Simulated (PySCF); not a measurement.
Gas-phase reaction: 3 CO2 + N2O ⇌ 3 CO + 2 NO2

Computed with PySCF (xtb for GFN2) and rigid-rotor harmonic-oscillator thermochemistry at 1 bar. 'Table' is the NASA 1993 thermochemical table (part measured, part estimated). † marks an energy on the PBE0/def2-TZVP geometry and frequencies; other levels use their own. MP2 freezes the core. Open shells (unrestricted): NO2 (multiplicity 2); the rest are closed-shell singlets. GFN2 has no spin-polarisation term. MP2 isn't extrapolated to the basis-set limit.

Levels: a) PBE/def2-TZVP†; b) ωB97M-V/def2-TZVP†; c) MP2/def2-TZVPP†; d) GFN2-xTB; e) LDA/def2-TZVP†.

Question: Order the levels by the distance of their ΔH°(298 K) from the table for this reaction, closest first.

Answer: b (-11 kJ), a (+32 kJ), c (+63 kJ), e (+131 kJ), d (+691 kJ)

The table gives 836 kJ. The order holds for this reaction alone, and for the 1993 entries, some of which have been revised since.
